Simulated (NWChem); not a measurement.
Species: C₂H₄FNOSi; SMILES FC[Si@H]1N=CO1

```xyz
10

F     -0.3549    -2.5452     0.0021
C      0.3311    -1.4784     0.5422
Si    -0.0062     0.0713    -0.4770
N     -1.1806     1.2666     0.1094
C     -0.1316     1.9684     0.3405
O      1.0572     1.3761     0.0157
H      0.0259    -1.3325     1.5928
H      1.4151    -1.6975     0.5388
H      0.0240    -0.2255    -1.9303
H     -0.0761     2.9820     0.7696
```
Atoms are numbered in this order, from 1.

Computed with NWChem. Pople sets run with spherical d functions. Structure relaxed at the PBE0/def2-SVP level. Atomic charges in e: unrestrained fits to the electrostatic potential beside Mulliken populations; buried atoms are poorly determined by the fit.

For level B3LYP/def2-SVP:

| Quantity | Value |
|---|---|
| Mulliken F1 | -0.27 |
| Mulliken C2 | 0.08 |
| ESP Si3 | 0.99 |
| Mulliken Si3 | 0.64 |
| Mulliken N4 | -0.34 |
| Mulliken C5 | 0.26 |

Q: How do the values read with level Hartree-Fock/6-31G* instead?

A: Mulliken F1: -0.44
Mulliken C2: -0.15
ESP Si3: 1.15
Mulliken Si3: 1.13
Mulliken N4: -0.66
Mulliken C5: 0.42
